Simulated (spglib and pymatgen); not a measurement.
Space group Pnma (No. 62); a = 18.4575 Å, b = 6.9218 Å, c = 6.3253 Å, α = 90.00°, β = 90.00°, γ = 90.00°

```json
[
 {"atom": "Cs", "site": "4c", "symmetry": ".m.", "x": "0.2991", "y": "0.2500", "z": "0.4274"},
 {"atom": "Sn", "site": "4c", "symmetry": ".m.", "x": "0.0214", "y": "0.2500", "z": "0.7157"},
 {"atom": "P", "site": "4c", "symmetry": ".m.", "x": "0.0948", "y": "0.2500", "z": "0.2192"},
 {"atom": "S", "site": "4c", "symmetry": ".m.", "x": "0.4853", "y": "0.2500", "z": "0.3512"},
 {"atom": "S", "site": "8d", "symmetry": "1", "x": "0.1181", "y": "0.0093", "z": "0.3936"},
 {"atom": "S", "site": "4c", "symmetry": ".m.", "x": "0.1506", "y": "0.2500", "z": "0.9367"}
]
```

Primitive lattice vectors (Å):
```
18.4575   0.0000   0.0000
 0.0000   6.9218   0.0000
 0.0000   0.0000   6.3253
```

### Question
Give the reciprocal lattice vectors (with 2π) and the volume of the Brillouin zone.

### Answer
rows in 1/Å:
```
0.3404  0.0000  0.0000
0.0000  0.9077  0.0000
0.0000  0.0000  0.9933
```

Zone volume 0.3069 Å⁻³.

### Question
Reduce the Γ-centred 4×8×8 Monkhorst–Pack mesh by symmetry and time reversal: how many points are left?

### Answer
75 of 256.

Structure: Materials Project mp-1193634, relaxed with DFT. Worked out with spglib and pymatgen to 0.01 Å.
